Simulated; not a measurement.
Job for the program: R-RI-MP2/cc-pV(Q+d)Z on CH5BOS (SMILES CSBO). Files ending in .json are basis or fitting sets from the Basis Set Exchange.

Input for the program:
```yaml
crystal:
  periodic: [false, false, false]
  atoms:
    - {symbol: C, position_ang: [-1.58850323, 0.07561072, -0.05703486]}
    - {symbol: S, position_ang: [0.03772697, 0.54068431, -0.74870916]}
    - {symbol: B, position_ang: [1.18263480, -0.18196673, 0.44846923]}
    - {symbol: O, position_ang: [2.52779317, -0.05897860, 0.31604220]}
    - {symbol: H, position_ang: [-1.65057176, -1.00111186, 0.07722937]}
    - {symbol: H, position_ang: [-1.75816316, 0.58145796, 0.89007156]}
    - {symbol: H, position_ang: [-2.34179354, 0.39289571, -0.77463938]}
    - {symbol: H, position_ang: [0.76901897, -0.78960010, 1.38574132]}
    - {symbol: H, position_ang: [2.82185779, 0.44100859, -0.45386303]}
basis:
  gaussian:
    orbitals: cc-pV_Q+d_Z.json
    fitting: {mean_field: def2-universal-JKFIT, correlation: cc-pVQZ-RIFIT.json}
magnetization: {spin_polarized: false}
correlation: {method: mp2, electrons: outside_noble_gas}
scf: {lower_state_search: off}
```

Program output:

```
WARN dft: RAYON_NUM_THREADS=1 ignored (pool sized by the plan → 1); use --threads N
Functional definition: HF
these checks for a lower state are left out or cut short: stability, starts, cluster_reference, orbital_swaps, neighbouring_geometries, increment
integrals: 0.50 GiB planned
445 factors; integrals over basis functions are off by at most 4.4e0 eV
mean field: 0.80 GiB planned
mean field evaluation 1: about -14637.2854 eV, gradient 3.7e1 eV
mean field evaluation 2: about -14639.4517 eV, gradient 2.2e1 eV
mean field evaluation 4: about -14640.2458 eV, gradient 8.0e-1 eV
mean field -14640.24899303 eV, -538.0192269768 hartree, gradient 1.1e-6 eV, S^2 0.000000; 0 other end points of the search recorded, 0 dependent functions left out
8 core orbitals not correlated
829 factors; their error is unknown
reference -14640.24899303 eV, -538.0192269768 hartree; 12, 12 occupied and 359, 359 virtual orbitals, 829 factors
second order -20.35637934 eV of doubles, -0.00000000 eV of singles
Total energy: -14660.60537238 eV, -538.7673101196 hartree
Checks for a lower state left out: stability, starts, cluster_reference, orbital_swaps, neighbouring_geometries, increment
```

The calculation finished and met its thresholds.

Cost: around 4 core-seconds (rough).
